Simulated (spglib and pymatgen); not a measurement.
**Gd3Te2NO in Pnma**

Space group Pnma (No. 62); a = 13.554 Å, b = 4.117 Å, c = 12.207 Å, α = β = γ = 90.00°

```
atom  site  symmetry       x       y       z
----  ----  --------  ------  ------  ------
Gd      4c       .m.  0.0216  0.2500  0.8787
Gd      4c       .m.  0.1887  0.2500  0.1489
Gd      4c       .m.  0.1050  0.7500  0.3861
Te      4c       .m.  0.2720  0.2500  0.4280
Te      4c       .m.  0.4341  0.2500  0.1523
N       4c       .m.  0.1303  0.7500  0.2111
O       4c       .m.  0.0405  0.2500  0.0670
```

Problem. How many optical modes are there at Γ, of which symmetry, and which show in IR and Raman spectra?

Solution. Point group mmm, 28 atoms in the primitive cell, 84 modes. Γ = 14Ag + 7B1g + 14B2g + 7B3g + 7Au + 14B1u + 7B2u + 14B3u. Acoustic: B1u + B2u + B3u. IR active: 13B1u + 6B2u + 13B3u. Raman active: 14Ag + 7B1g + 14B2g + 7B3g. Silent: 7Au. (Labels as in phonopy's character tables, standard setting.)

Problem. State what symmetry allows for the dielectric, piezoelectric and elastic tensors.

Solution. 
- Point group: mmm
- Centre of inversion: yes
- Chiral (Sohncke) group: no
- Spontaneous polarisation: forbidden
- Dielectric tensor: 3 independent; non-zero ε11, ε22, ε33
- Piezoelectric tensor: all zero
- Elastic tensor: 9 independent; non-zero C11, C12, C13, C22, C23, C33, C44, C55, C66

(Cartesian frame: a along x, b in the xy plane; Voigt indices.)

The structure is the DFT-relaxed one (GGA, GGA+U or r2SCAN) of Materials Project entry mp-1194646. (spglib and pymatgen; tolerance 0.01 Å.)
